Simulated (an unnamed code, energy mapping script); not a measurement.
# Spin model of Ca3Gd from collinear orders, part 2 of 2

Aim: the exchange couplings of Ca3Gd from the energies of a few collinear orders, and the ordering temperature that they give.

LDA with U = 6.6 eV on Gd f, ortho-atomic projectors; plane waves, U on orthogonalised atomic orbitals unless named otherwise, collinear spin, no spin–orbit coupling.

So far. Step 5 (Compensated +− start in cell A (8 atoms)): The run ends antiferromagnetic, 12.58 meV a magnetic atom below the parallel order of its cell (energies taken at zero occupation width, not the printed F). Step 6 (Parallel start in cell B (8 atoms)): The run ends ferromagnetic. For each magnetic atom its energy differs from the parallel run of the first cell by -0.21 meV, an error that one common reference would have brought in.

**7. Order 4: compensated +−, cell B of 8 atoms**

This order reverses 8 of the 12 neighbours at 6.04 Å, counted for an average magnetic atom.

input.yaml reads:

```yaml
crystal:
  lattice:
    - [0.0, -4.271880761, -4.271880761]
    - [0.0, 4.271880761, -4.271880761]
    - [8.543761522, 0.0, 0.0]
  atoms:
    - { symbol: Gd, position: [0.5, 0.5, 0.5], spin: 7.0 }
    - { symbol: Gd, position: [0.0, 0.0, 0.0], spin: -7.0 }
    - { symbol: Ca, position: [0.5, 0.5, 0.0] }
    - { symbol: Ca, position: [0.0, 0.0, 0.5] }
    - { symbol: Ca, position: [0.0, 0.5, 0.75] }
    - { symbol: Ca, position: [0.5, 0.0, 0.25] }
    - { symbol: Ca, position: [0.0, 0.5, 0.25] }
    - { symbol: Ca, position: [0.5, 0.0, 0.75] }
magnetization:
  spin_polarized: true
kpoints:
  mp_grid: { grid: [7, 7, 5] }
hamiltonian:
  xc: lda
  hubbard:
    sites:
      - { species: Gd, l: f, u_eff: 6.6 }
      - { site: 0, l: f, u_eff: 6.6, starting_ns: [{ spin: up, occupation_matrix: gd1_major }, { spin: down, occupation_matrix: gd1_minor }] }
      - { site: 1, l: f, u_eff: 6.6, starting_ns: [{ spin: up, occupation_matrix: gd1_minor }, { spin: down, occupation_matrix: gd1_major }] }
    projectors: ortho-atomic
    occupation_matrices:
      gd1_major:
        matrix:
          - [0.999, 0.0, 0.0, 0.0, 0.0, 0.0, 0.0]
          - [0.0, 0.999, 0.0, 0.0, 0.0, 0.0, 0.0]
          - [0.0, 0.0, 0.999, 0.0, 0.0, 0.0, 0.0]
          - [0.0, 0.0, 0.0, 0.999, 0.0, 0.0, 0.0]
          - [0.0, 0.0, 0.0, 0.0, 0.999, 0.0, 0.0]
          - [0.0, 0.0, 0.0, 0.0, 0.0, 0.999, 0.0]
          - [0.0, 0.0, 0.0, 0.0, 0.0, 0.0, 0.999]
      gd1_minor:
        matrix:
          - [0.001, 0.0, 0.0, 0.0, 0.0, 0.0, 0.0]
          - [0.0, 0.001, 0.0, 0.0, 0.0, 0.0, 0.0]
          - [0.0, 0.0, 0.001, 0.0, 0.0, 0.0, 0.0]
          - [0.0, 0.0, 0.0, 0.001, 0.0, 0.0, 0.0]
          - [0.0, 0.0, 0.0, 0.0, 0.001, 0.0, 0.0]
          - [0.0, 0.0, 0.0, 0.0, 0.0, 0.001, 0.0]
          - [0.0, 0.0, 0.0, 0.0, 0.0, 0.0, 0.001]
scf:
  occupations: { method: fermi_dirac, width: 0.08 }
output:
  eigenvalues: true
```

Run with:

```
dft run input.yaml --threads 4 --pin off --max-ram 8192MiB --backend cpu --events-out ev --progress --plain --runs-dir out
```

The job ended after 53 s (4 threads of Arm Neoverse V1, shared host; peak memory 1.6 GiB; 3.4 min of CPU time).

The run ends antiferromagnetic, 17.86 meV a magnetic atom below the parallel order of its cell (energies taken at zero occupation width, not the printed F).

**8. Order 5: parallel, cell C of 12 atoms**

input.yaml reads:

```yaml
crystal:
  lattice:
    - [0.0, 4.271880761, 4.271880761]
    - [-4.271880761, 0.0, -4.271880761]
    - [-8.543761522, -8.543761522, 8.543761522]
  atoms:
    - { symbol: Gd, position: [0.0, 0.0, 0.0], spin: 7.0 }
    - { symbol: Gd, position: [0.333333333, 0.666666667, 0.666666667], spin: 7.0 }
    - { symbol: Gd, position: [0.666666667, 0.333333333, 0.333333333], spin: 7.0 }
    - { symbol: Ca, position: [0.666666667, 0.333333333, 0.833333333] }
    - { symbol: Ca, position: [0.0, 0.0, 0.5] }
    - { symbol: Ca, position: [0.333333333, 0.666666667, 0.166666667] }
    - { symbol: Ca, position: [0.333333333, 0.666666667, 0.916666667] }
    - { symbol: Ca, position: [0.666666667, 0.333333333, 0.583333333] }
    - { symbol: Ca, position: [0.0, 0.0, 0.25] }
    - { symbol: Ca, position: [0.0, 0.0, 0.75] }
    - { symbol: Ca, position: [0.333333333, 0.666666667, 0.416666667] }
    - { symbol: Ca, position: [0.666666667, 0.333333333, 0.083333333] }
magnetization:
  spin_polarized: true
kpoints:
  mp_grid: { grid: [8, 8, 3] }
hamiltonian:
  xc: lda
  hubbard:
    sites:
      - { species: Gd, l: f, u_eff: 6.6 }
      - { site: 0, l: f, u_eff: 6.6, starting_ns: [{ spin: up, occupation_matrix: gd1_major }, { spin: down, occupation_matrix: gd1_minor }] }
      - { site: 1, l: f, u_eff: 6.6, starting_ns: [{ spin: up, occupation_matrix: gd1_major }, { spin: down, occupation_matrix: gd1_minor }] }
      - { site: 2, l: f, u_eff: 6.6, starting_ns: [{ spin: up, occupation_matrix: gd1_major }, { spin: down, occupation_matrix: gd1_minor }] }
    projectors: ortho-atomic
    occupation_matrices:
      gd1_major:
        matrix:
          - [0.999, 0.0, 0.0, 0.0, 0.0, 0.0, 0.0]
          - [0.0, 0.999, 0.0, 0.0, 0.0, 0.0, 0.0]
          - [0.0, 0.0, 0.999, 0.0, 0.0, 0.0, 0.0]
          - [0.0, 0.0, 0.0, 0.999, 0.0, 0.0, 0.0]
          - [0.0, 0.0, 0.0, 0.0, 0.999, 0.0, 0.0]
          - [0.0, 0.0, 0.0, 0.0, 0.0, 0.999, 0.0]
          - [0.0, 0.0, 0.0, 0.0, 0.0, 0.0, 0.999]
      gd1_minor:
        matrix:
          - [0.001, 0.0, 0.0, 0.0, 0.0, 0.0, 0.0]
          - [0.0, 0.001, 0.0, 0.0, 0.0, 0.0, 0.0]
          - [0.0, 0.0, 0.001, 0.0, 0.0, 0.0, 0.0]
          - [0.0, 0.0, 0.0, 0.001, 0.0, 0.0, 0.0]
          - [0.0, 0.0, 0.0, 0.0, 0.001, 0.0, 0.0]
          - [0.0, 0.0, 0.0, 0.0, 0.0, 0.001, 0.0]
          - [0.0, 0.0, 0.0, 0.0, 0.0, 0.0, 0.001]
scf:
  occupations: { method: fermi_dirac, width: 0.08 }
output:
  eigenvalues: true
```

Run time: 79 s. Hardware: 4 threads; peak memory 2.6 GiB; 4.9 min of CPU time.

The run ends ferromagnetic. For each magnetic atom its energy differs from the parallel run of the first cell by -0.20 meV, an error that one common reference would have brought in.

**9. Uncompensated ++− start in cell C (12 atoms)**

This order reverses 4 of the 12 neighbours at 6.04 Å, counted for an average magnetic atom.

input.yaml: that of step 8 with these lines changed.

```diff
@@ -8,3 +8,3 @@
     - { symbol: Gd, position: [0.333333333, 0.666666667, 0.666666667], spin: 7.0 }
-    - { symbol: Gd, position: [0.666666667, 0.333333333, 0.333333333], spin: 7.0 }
+    - { symbol: Gd, position: [0.666666667, 0.333333333, 0.333333333], spin: -7.0 }
     - { symbol: Ca, position: [0.666666667, 0.333333333, 0.833333333] }
@@ -29,3 +29,3 @@
       - { site: 1, l: f, u_eff: 6.6, starting_ns: [{ spin: up, occupation_matrix: gd1_major }, { spin: down, occupation_matrix: gd1_minor }] }
-      - { site: 2, l: f, u_eff: 6.6, starting_ns: [{ spin: up, occupation_matrix: gd1_major }, { spin: down, occupation_matrix: gd1_minor }] }
+      - { site: 2, l: f, u_eff: 6.6, starting_ns: [{ spin: up, occupation_matrix: gd1_minor }, { spin: down, occupation_matrix: gd1_major }] }
     projectors: ortho-atomic
```

Elapsed: 95 s, on 4 threads; peak memory 2.7 GiB.

The run ends ferrimagnetic, 2.31 meV a magnetic atom below the parallel order of its cell (energies taken at zero occupation width, not the printed F).

**10. The fit**

Each energy difference is a sum of couplings weighted by the pairs that the order reverses. A few near shells are fitted to the differences by least squares. Energies are those extrapolated to zero occupation width, not the free energies F.

The orders that converged (zero: parallel moments in the same cell):

```csv
order,atoms,energy (meV a magnetic atom),moments (μB),moments kept as typed,opposed neighbours at 6.04 Å
parallel in cell A,8,0.00,7.54,yes,0
compensated +− in cell A,8,-12.58,7.58,yes,6
parallel in cell B,8,0.00,7.54,yes,0
compensated +− in cell B,8,-17.86,7.61,yes,8
parallel in cell C,12,0.00,7.54,yes,0
uncompensated ++− in cell C,12,-2.31,7.55 to 7.56,yes,4
```

Couplings from the energies, with E = −Σ J e·e over ordered pairs:

```csv
pair,distance (Å),neighbours,J (meV)
Gd–Gd,6.04,12,-0.981
```

Adding the shell at 8.54 Å gives -1.1 and 0.30 meV.

Limits of this fit: it misses the energies by up to 5.5 meV, so no temperature is drawn.

**11. Outcome**

```yaml
lowest_order_tried: compensated +− in cell B
largest_fitted_value_gd_gd_at_6p04_a: -0.981 meV
```

In words: Of the orders tried, Ca3Gd prefers the order “compensated +− in cell B” under LDA+U (6.6 eV), with 8 of 12 neighbours at 6.04 Å opposed. The one fitted coupling is the Gd–Gd pair at 6.04 Å, antiferromagnetic at -0.98 meV. The orders also reverse pairs at 8.54, 10.46 and 12.08 Å, which are not fitted, so the fitted values hold their part too. With 3 differences for 1 couplings the fit misses by 5.5 meV at most, which is not small: farther shells, terms beyond the Heisenberg form or the mesh can cause that. In the fitted orders moments change by up to 1.0 % against the parallel run of the same cell, so their size stays put. Every order is gapless on its mesh at this level. In a metal exchange reaches farther, and a short model of fixed moments is less apt.

[Logs and program files are shortened in this print: banners, set-up blocks, solver, clock and traceback lines can be left out without a mark of their own.]

[Logs are printed without paths, hosts, clocks, repeated set-up lines and the standing remarks that a program may print on its own settings, such as how far it seeks lower states.]

[Hosts, paths, dates, database ids (printed as entryN), source tags and the programs' standing remarks are cut or masked in the printed files.]

[Where a cell is said to come from a database of computed structures, the database is the Materials Project.]
